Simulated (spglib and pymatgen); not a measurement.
Space group Pnma (No. 62); a = 6.261 Å, b = 3.856 Å, c = 7.207 Å, α = 90.00°, β = 90.00°, γ = 90.00°

```json
[
 {"atom": "Ti", "site": "4c", "symmetry": ".m.", "x": "0.0231", "y": "0.2500", "z": "0.1800"},
 {"atom": "Si", "site": "4c", "symmetry": ".m.", "x": "0.2274", "y": "0.7500", "z": "0.3766"},
 {"atom": "Ir", "site": "4c", "symmetry": ".m.", "x": "0.1564", "y": "0.2500", "z": "0.5622"}
]
```

Expand the sites to the full conventional cell.

12 atoms, in fractional coordinates:

```tsv
atom	x	y	z
Ti	0.0231	0.2500	0.1800
Ti	0.4769	0.7500	0.6800
Ti	0.5231	0.2500	0.3200
Ti	0.9769	0.7500	0.8200
Si	0.2274	0.7500	0.3766
Si	0.2726	0.2500	0.8766
Si	0.7274	0.7500	0.1234
Si	0.7726	0.2500	0.6234
Ir	0.1564	0.2500	0.5622
Ir	0.3436	0.7500	0.0622
Ir	0.6564	0.2500	0.9378
Ir	0.8436	0.7500	0.4378
```

Coordinates from mp-1103248 of the Materials Project (computed, not measured). By spglib and pymatgen, symprec 0.01 Å.
